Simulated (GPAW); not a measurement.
Band structure of CuI (P1, 2 atoms in the cell).

```xyz
2
Lattice="0.0000 3.0250 3.0250 3.0250 0.0000 3.0250 3.0250 3.0250 0.0000" Properties=species:S:1:pos:R:3 pbc="T T T"
Cu     0.0055     0.0122     0.0143
I      1.5070     1.5003     1.4982
```

Computed with PBE, GPAW PAW datasets PBE (gpaw-data 1.0.1) (plane waves; GPAW).

Settings: mode = pw; ecut = 800 eV; xc = PBE; kpts = 6 6 6; mesh shift (steps) = 0 0 0; occupations.name = fermi-dirac; occupations.width = 0.01 eV; nbands = -4; convergence.density = 1e-05 e/electron; convergence.bands = -2; symmetry.symmorphic = false; symmetry.tolerance = 0.0005; maxiter = 150; bandpath_npoints = 40.

The starting cell has typed, rounded lattice constants, without a prior relaxation at this level. Its atoms were displaced at random from the sites of space group no. 216. Spin-orbit coupling is off.

Q: Predict the gap along the standard path and the places of the band edges.

A: The gap along the path is 1.14 eV, direct at Γ to within 0.01 eV.

Levels in eV from the top of the valence band on the SCF mesh, bands 6 to 13:
| point | 6 | 7 | 8 | 9 | 10 | 11 | 12 | 13 |
|---|---|---|---|---|---|---|---|---|
| Γ | -1.88 | -0.03 | -0.02 | 0.00 | 1.14 | 4.86 | 4.86 | 4.88 |
| X | -1.82 | -1.78 | -1.53 | -1.50 | 2.68 | 2.89 | 9.22 | 9.85 |
| W | -1.93 | -1.79 | -1.62 | -1.28 | 4.51 | 4.63 | 6.06 | 6.39 |
| K | -1.85 | -1.74 | -1.53 | -1.28 | 3.12 | 4.61 | 7.55 | 7.87 |
| L | -1.85 | -1.82 | -0.78 | -0.77 | 2.19 | 5.41 | 5.47 | 7.48 |
| U | -1.85 | -1.74 | -1.53 | -1.28 | 3.11 | 4.61 | 7.55 | 7.87 |
